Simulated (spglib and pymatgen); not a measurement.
Er2Si2O7: monoclinic, a = 4.6976 Å, b = 10.7135 Å, c = 5.5249 Å, α = 90.00°, β = 96.13°, γ = 90.00°.

Problem. Compute d for (1 3 -2) and (3 -1 1) and their interplanar angle.

Solution. d(1 3 -2) = 2.041 Å, d(3 -1 1) = 1.444 Å, angle between normals 85.9°; both lie in the zone [1 -7 -10].

Problem. Compute d for (3 -2 1) and (012) and their interplanar angle.

Solution. d(3 -2 1) = 1.406 Å, d(012) = 2.661 Å, angle between normals 74.0°; both lie in the zone [-5 -6 3].

Problem. Compute d for (223) and (3 1 -1) and their interplanar angle.

Solution. d(223) = 1.329 Å, d(3 1 -1) = 1.526 Å, angle between normals 63.2°; both lie in the zone [-5 11 -4].

Structure: Materials Project mp-7624, relaxed with DFT. (spglib and pymatgen; tolerance 0.01 Å.)
